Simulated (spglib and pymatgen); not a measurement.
Space group P-3m1 (No. 164); a = 5.698 Å, b = 5.698 Å, c = 8.044 Å, α = 90.00°, β = 90.00°, γ = 120.00°

```
atom  site  symmetry       x       y       z
----  ----  --------  ------  ------  ------
Rb      2d       3m.  0.6667  0.3333  0.2516
Rb      1a      -3m.  0.0000  0.0000  0.0000
Y       1b      -3m.  0.0000  0.0000  0.5000
P       2d       3m.  0.3333  0.6667  0.2727
O       2d       3m.  0.3333  0.6667  0.0850
O       6i       .m.  0.1860  0.3720  0.3397
```

Task: List the spots of the zero-order Laue zone for the beam along [100].

Result: one of each Friedel pair, out to 0.50 1/Å (kinematic intensities, thin crystal, no double diffraction; above 0.5 % of the strongest):

| hkl | g (1/Å) | d (Å) | I (%) |
|---|---|---|---|
| 001 | 0.124 | 8.044 | 7.0 |
| 010 | 0.203 | 4.934 | 1.5 |
| 011 | 0.238 | 4.206 | 0.6 |
| 0 1 -1 | 0.238 | 4.206 | 1.5 |
| 002 | 0.249 | 4.022 | 19 |
| 012 | 0.321 | 3.118 | 61 |
| 0 1 -2 | 0.321 | 3.118 | 98 |
| 003 | 0.373 | 2.681 | 25 |
| 020 | 0.405 | 2.467 | 2.2 |
| 021 | 0.424 | 2.359 | 15 |
| 0 2 -1 | 0.424 | 2.359 | 9.0 |
| 013 | 0.424 | 2.356 | 5.0 |
| 0 1 -3 | 0.424 | 2.356 | 12 |
| 022 | 0.475 | 2.103 | 16 |
| 0 2 -2 | 0.475 | 2.103 | 100 |
| 004 | 0.497 | 2.011 | 36 |

The structure is the DFT-relaxed one (GGA, GGA+U or r2SCAN) of Materials Project entry mp-1209357. By spglib and pymatgen, symprec 0.01 Å.
